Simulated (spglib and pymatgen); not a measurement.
```cif
data_Be60Co32Zr24
_chemical_formula_sum 'Zr24 Be60 Co32'
_space_group_name_H-M_alt 'Fm-3m'
_space_group_IT_number 225
_space_group_name_Hall '-F 4 2 3'
_cell_length_a 10.97736
_cell_length_b 10.97736
_cell_length_c 10.97736
_cell_angle_alpha 90.000
_cell_angle_beta 90.000
_cell_angle_gamma 90.000
loop_
_atom_site_label
_atom_site_type_symbol
_atom_site_symmetry_multiplicity
_atom_site_Wyckoff_symbol
_atom_site_fract_x
_atom_site_fract_y
_atom_site_fract_z
_atom_site_occupancy
Zr1 Zr 24 e 0.00000 0.00000 0.21493 1
Be1 Be 32 f 0.17901 0.17901 0.17901 1
Be2 Be 24 d 0.00000 0.25000 0.25000 1
Be3 Be 4 b 0.50000 0.50000 0.50000 1
Co1 Co 32 f 0.37496 0.37496 0.37496 1
```

**Question.** List the strongest reflections for Cu Kα1 radiation (λ = 1.54056 Å).

**Answer.** Simulated powder pattern, Cu Kα1, λ = 1.54056 Å (kinematic, ideal powder, no thermal factors, no anomalous dispersion; the 30 strongest lines at most, above 1 %, up to 2θ = 90°):

| 2θ (°) | I/Imax (%) | hkl |
|---|---|---|
| 13.96 | 5.7 | (111) |
| 16.14 | 21 | (200) |
| 22.90 | 14 | (220) |
| 26.92 | 17 | (311) |
| 28.14 | 66 | (222) |
| 35.62 | 58 | (331) |
| 36.58 | 8.2 | (420) |
| 40.21 | 18 | (422) |
| 42.77 | 55 | (511)+(333) |
| 46.77 | 100 | (440) |
| 49.06 | 4.0 | (531) |
| 49.80 | 6.6 | (600)+(442) |
| 54.79 | 2.6 | (533) |
| 55.48 | 14 | (622) |
| 60.15 | 12 | (711)+(551) |
| 60.80 | 5.8 | (640) |
| 63.35 | 1.6 | (642) |
| 65.23 | 11 | (553)+(731) |
| 68.30 | 11 | (800) |
| 70.11 | 22 | (733) |
| 70.71 | 2.2 | (644)+(820) |
| 73.08 | 9.3 | (822)+(660) |
| 74.85 | 12 | (555)+(751) |
| 75.43 | 3.0 | (662) |
| 79.48 | 8.5 | (753)+(911) |
| 84.04 | 5.7 | (931) |
| 86.87 | 18 | (844) |
| 88.56 | 11 | (771)+(933) |
| 89.13 | 2.2 | (10 0 0)+(860) |

Structure: Materials Project mp-1207415, relaxed with DFT. Analysis: spglib and pymatgen, 0.01 Å.
